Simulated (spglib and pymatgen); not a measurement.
## BaLa(CoO3)2 in P4/mmm

Space group P4/mmm (No. 123); a = b = 3.886 Å, c = 7.931 Å, α = β = γ = 90.00°

```csv
atom,site,symmetry,x,y,z
Ba,1b,4/mmm,0.0000,0.0000,0.5000
La,1a,4/mmm,0.0000,0.0000,0.0000
Co,2h,4mm,0.5000,0.5000,0.2488
O,1d,4/mmm,0.5000,0.5000,0.5000
O,4i,2mm.,0.0000,0.5000,0.2282
O,1c,4/mmm,0.5000,0.5000,0.0000
```

### Question
Decompose the zone-centre vibrations into irreducible representations and say which are IR or Raman active.

### Answer
Point group 4/mmm, 10 atoms in the primitive cell, 30 modes. Γ = 2A1g + B1g + 3Eg + 6A2u + B2u + 7Eu. Acoustic: A2u + Eu. IR active: 5A2u + 6Eu. Raman active: 2A1g + B1g + 3Eg. Silent: B2u. (Labels as in phonopy's character tables, standard setting.)

Structure: Materials Project mp-20477, relaxed with DFT. Worked out with spglib and pymatgen to 0.01 Å.
